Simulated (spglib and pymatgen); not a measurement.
The cell below is in an arbitrary setting: basis, origin, orientation and order of atoms are not standard.

```yaml
crystal:
  lattice:
    - [11.59127, 0.00000, 3.80725]
    - [5.79564, 5.93006, -3.80725]
    - [0.00000, 0.00000, 3.80725]
  atoms:
    - { symbol: C, position: [0.04739, 0.11271, 0.07292] }
    - { symbol: C, position: [0.60459, 0.49831, 0.90132] }
    - { symbol: C, position: [0.16179, 0.88391, 0.72972] }
    - { symbol: C, position: [0.10459, 0.49831, 0.40132] }
    - { symbol: Er, position: [0.41759, 0.37231, 0.46232] }
    - { symbol: Er, position: [0.95239, 0.99831, 0.55352] }
    - { symbol: Er, position: [0.25679, 0.99831, 0.24912] }
    - { symbol: Er, position: [0.79159, 0.62431, 0.34032] }
    - { symbol: Ni, position: [0.60459, 0.99831, 0.40132] }
    - { symbol: Ni, position: [0.31399, 0.21411, 0.90772] }
    - { symbol: Ni, position: [0.72819, 0.99831, 0.77772] }
    - { symbol: Ni, position: [0.89519, 0.78251, 0.89492] }
    - { symbol: Ni, position: [0.67939, 0.21411, 0.54232] }
    - { symbol: Ni, position: [0.03449, 0.35311, 0.32622] }
    - { symbol: Ni, position: [0.81989, 0.35311, 0.54082] }
    - { symbol: Ni, position: [0.52979, 0.78251, 0.26032] }
    - { symbol: Ni, position: [0.17469, 0.64351, 0.47642] }
    - { symbol: Ni, position: [0.60459, 0.49831, 0.40132] }
    - { symbol: Ni, position: [0.10459, 0.49831, 0.90132] }
    - { symbol: Ni, position: [0.48099, 0.99831, 0.02492] }
    - { symbol: Ni, position: [0.38929, 0.64351, 0.26182] }
```

Find the space group, the conventional cell and the occupied Wyckoff positions.

Orthorhombic, point group mmm, Pearson symbol oS42; the primitive cell holds 21 atoms. Sites, in one of the equivalent choices of origin:

Space group Cmmm (No. 65); a = 11.5913 Å, b = 11.8601 Å, c = 3.8072 Å, α = 90.00°, β = 90.00°, γ = 90.00°

```
atom  site  symmetry       x       y       z
----  ----  --------  ------  ------  ------
Er      4g       2mm  0.3478  0.0000  0.0000
Er      4i       m2m  0.0000  0.1870  0.0000
Ni      4e     ..2/m  0.2500  0.2500  0.0000
Ni      2d       mmm  0.5000  0.5000  0.5000
Ni      8q       ..m  0.1073  0.3226  0.5000
Ni      8q       ..m  0.1827  0.1079  0.5000
Ni      4g       2mm  0.1236  0.0000  0.0000
C       4f     ..2/m  0.2500  0.2500  0.5000
C       4j       m2m  0.5000  0.0572  0.5000
```

Coordinates from mp-28147 of the Materials Project (computed, not measured). Worked out with spglib and pymatgen to 0.01 Å.
